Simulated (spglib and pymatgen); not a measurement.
```
Cs2KNdI6
1.0
    0.00000     6.50275     6.50275
    6.50275     0.00000     6.50275
    6.50275     6.50275     0.00000
K Cs Nd I
1 2 1 6
Direct
  0.50000   0.50000   0.50000
  0.75000   0.75000   0.75000
  0.25000   0.25000   0.25000
  0.00000   0.00000   0.00000
  0.76084   0.23916   0.23916
  0.23916   0.76084   0.76084
  0.23916   0.76084   0.23916
  0.76084   0.23916   0.76084
  0.23916   0.23916   0.76084
  0.76084   0.76084   0.23916
```

Compute the reciprocal basis b1, b2, b3 (a_i·b_j = 2π δ_ij).

rows in 1/Å:
```
-0.4831   0.4831   0.4831
 0.4831  -0.4831   0.4831
 0.4831   0.4831  -0.4831
```

Zone volume 0.4510 Å⁻³.

How many irreducible k-points remain of a Γ-centred 5×5×5 mesh, with time reversal?

10 of 125.

Give a standard band path and its points in this reciprocal basis.

Several could match; the one computed here: the path of Hinuma et al. (seekpath, lattice type cF2): Γ–X, X–U, K–Γ, Γ–L, L–W, W–X.

| point | k1 | k2 | k3 |
|---|---|---|---|
| Γ | 0.0000 | 0.0000 | 0.0000 |
| X | 0.5000 | 0.0000 | 0.5000 |
| U | 0.6250 | 0.2500 | 0.6250 |
| K | 0.3750 | 0.3750 | 0.7500 |
| L | 0.5000 | 0.5000 | 0.5000 |
| W | 0.5000 | 0.2500 | 0.7500 |

Structure: Materials Project mp-1113039, relaxed with DFT. Analysis: spglib and pymatgen, 0.01 Å.
